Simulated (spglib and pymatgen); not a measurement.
Total pair distribution g(r) of the ideal crystal, all pairs weighted alike, broadened by a Gaussian of σ = 0.08 Å:

```csv
r (Å),g(r)
2.3,0.00
2.4,0.02
2.5,0.48
2.6,2.97
2.7,4.68
2.8,2.45
2.9,1.48
3.0,1.23
3.1,1.57
3.2,2.86
3.3,2.50
3.4,0.59
3.5,0.03
3.6,0.00
3.7,0.00
3.8,0.01
3.9,0.20
4.0,0.99
4.1,1.03
4.2,0.23
4.3,0.11
4.4,0.36
4.5,0.59
4.6,0.98
4.7,1.07
4.8,1.49
4.9,2.20
5.0,2.55
5.1,1.59
5.2,1.21
5.3,1.43
5.4,1.10
5.5,0.80
5.6,0.71
5.7,0.93
5.8,0.67
5.9,0.57
6.0,0.81
```

Q: Which structure gives this pair distribution?
A. GeSe, Fm-3m (No. 225), a = b = c = 5.6169 Å, α = β = γ = 90.00°
B. Ta5Si3, I4/mcm (No. 140), a = b = 9.9648 Å, c = 5.0981 Å, α = β = γ = 90.00°
C. Ta2Be17, R-3m, hexagonal axes (No. 166), a = b = 7.3549 Å, c = 10.7015 Å, α = β = 90.00°, γ = 120.00°
D. Ta5Ge3, P6₃/mcm (No. 193), a = b = 7.6546 Å, c = 5.3466 Å, α = β = 90.00°, γ = 120.00°

A: D, Ta5Ge3, P6₃/mcm (No. 193), a = b = 7.6546 Å, c = 5.3466 Å, α = β = 90.00°, γ = 120.00°

Other candidates: Ta2Be17, DFT-relaxed, Materials Project mp-1189402; GeSe, DFT-relaxed, Materials Project mp-10759; Ta5Si3, DFT-relaxed, Materials Project mp-570287.

The structure is the DFT-relaxed one (GGA, GGA+U or r2SCAN) of Materials Project entry mp-17013. Analysis: spglib and pymatgen, 0.01 Å.
